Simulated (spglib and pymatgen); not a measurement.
An unreduced description of a crystal follows.

```xyz
17
Lattice="-15.3778 8.8783 3.2921 0.0000 0.0000 3.2921 -5.1259 8.8783 3.2921" Properties=species:S:1:pos:R:3 pbc="T T T"
Fe   -16.3848    12.4601     6.7585
Fe   -11.2590     9.5007     6.7585
S     -7.5457     8.9882     5.1125
S     -9.1637     6.5413     3.4665
S     -4.6177     3.9167     3.4664
S    -14.8696     9.1658     3.4665
S    -18.6854    15.4197     8.4046
S    -12.6717    12.9727     5.1125
Ta   -16.8075    15.4196     6.7585
Ta   -16.0727    10.6713     5.1125
Ta   -12.9642     8.8767     5.1125
Ta    -9.8658     8.3359     5.1125
Ta    -2.7123     4.2059     1.8204
Ta   -14.9917    13.6249     5.1125
Ta    -8.4846    10.6143     6.7585
Ta   -10.9467    11.2895     5.1125
Ta   -13.6105    11.3465     6.7585
```

Q: Reduce this cell to its standard setting and name the space group.

A: Hexagonal, point group -6m2, Pearson symbol hP17; the primitive cell holds 17 atoms. Sites, in one of the equivalent choices of origin:

Space group P-62m (No. 189); a = 10.252 Å, b = 10.252 Å, c = 3.292 Å, α = 90.00°, β = 90.00°, γ = 120.00°

```tsv
atom	site	symmetry	x	y	z
Ta	6k	m..	0.2630	0.4652	0.5000
Ta	3f	m2m	0.0000	0.4588	0.0000
Fe	2c	-6..	0.3333	0.6667	0.0000
S	3f	m2m	0.2956	0.2956	0.0000
S	3g	m2m	0.7244	0.7244	0.5000
```

Structure: Materials Project mp-615821, relaxed with DFT. (spglib and pymatgen; tolerance 0.01 Å.)
